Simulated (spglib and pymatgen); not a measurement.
Space group Pna2₁ (No. 33); a = 9.1506 Å, b = 10.7029 Å, c = 4.1432 Å, α = β = γ = 90.00°

| atom | site | symmetry | x | y | z |
|---|---|---|---|---|---|
| Sb | 4a | 1 | 0.1044 | 0.1222 | 0.2810 |
| S | 4a | 1 | 0.3500 | 0.4598 | 0.2673 |
| I | 4a | 1 | 0.0098 | 0.6822 | 0.2610 |

In the conventional cell, repeated periodically, the Sb atom at (0.1044, 0.1222, 0.2810) of the first cell is replaced by Sc; no atom relaxes.

### Question
Give the symmetry of the changed crystal and its independent sites.

### Answer
Triclinic, point group 1 (order 1, from 4), Pearson symbol aP12. Geometry alone; nothing is said of energy. Sites in one of the equivalent settings:

Space group P1 (No. 1); a = 4.143 Å, b = 9.151 Å, c = 10.703 Å, α = 90.00°, β = 90.00°, γ = 90.00°

```csv
atom,site,symmetry,x,y,z
Sb,1a,1,0.2810,0.6044,0.3778
Sb,1a,1,0.7810,0.3956,0.6222
Sb,1a,1,0.7810,0.8956,0.8778
Sc,1a,1,0.2810,0.1044,0.1222
S,1a,1,0.2673,0.3500,0.4598
S,1a,1,0.7673,0.6500,0.5402
S,1a,1,0.7673,0.1500,0.9598
S,1a,1,0.2673,0.8500,0.0402
I,1a,1,0.2610,0.0098,0.6822
I,1a,1,0.7610,0.9901,0.3178
I,1a,1,0.7610,0.4901,0.1822
I,1a,1,0.2610,0.5099,0.8178
```

The structure is the DFT-relaxed one (GGA, GGA+U or r2SCAN) of Materials Project entry mp-1095595. By spglib and pymatgen, symprec 0.01 Å.
